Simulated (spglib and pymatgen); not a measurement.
## K₂EuAgCl₆ in Fm-3m

```cif
data_Ag4Cl24Eu4K8
_chemical_formula_sum 'K8 Eu4 Ag4 Cl24'
_space_group_name_H-M_alt 'Fm-3m'
_space_group_IT_number 225
_space_group_name_Hall '-F 4 2 3'
_cell_length_a 10.77034
_cell_length_b 10.77034
_cell_length_c 10.77034
_cell_angle_alpha 90.000
_cell_angle_beta 90.000
_cell_angle_gamma 90.000
loop_
_atom_site_label
_atom_site_type_symbol
_atom_site_symmetry_multiplicity
_atom_site_Wyckoff_symbol
_atom_site_fract_x
_atom_site_fract_y
_atom_site_fract_z
_atom_site_occupancy
K1 K 8 c 0.25000 0.25000 0.25000 1
Eu1 Eu 4 a 0.00000 0.00000 0.00000 1
Ag1 Ag 4 b 0.50000 0.50000 0.50000 1
Cl1 Cl 24 e 0.00000 0.00000 0.25256 1
```

**Question.** What layers does a cut along (111) meet, and what is the surface unit cell?

**Answer.** Surface mesh 7.616 Å × 7.616 Å, angle 120.0°, area 50.23 Å². The stacking repeats (up to a lateral shift) every 6.218 Å. Layers (atoms within 0.1 Å grouped), per mesh:

```csv
layer,height (Å),atoms,formal charge,gap to next (Å)
1,0.01,K Cl3,-2,1.54
2,1.55,Ag,+1,1.54
3,3.10,Cl3 K,-2,1.57
4,4.66,Eu,+3,1.57
```

With formal charges K +1, Eu +3, Ag +1, Cl -1: every repeat unit of whole layers carries a dipole, Tasker type III (polar); the ideal cut needs charge compensation.

Structure: Materials Project mp-1112472, relaxed with DFT. (spglib and pymatgen; tolerance 0.01 Å.)
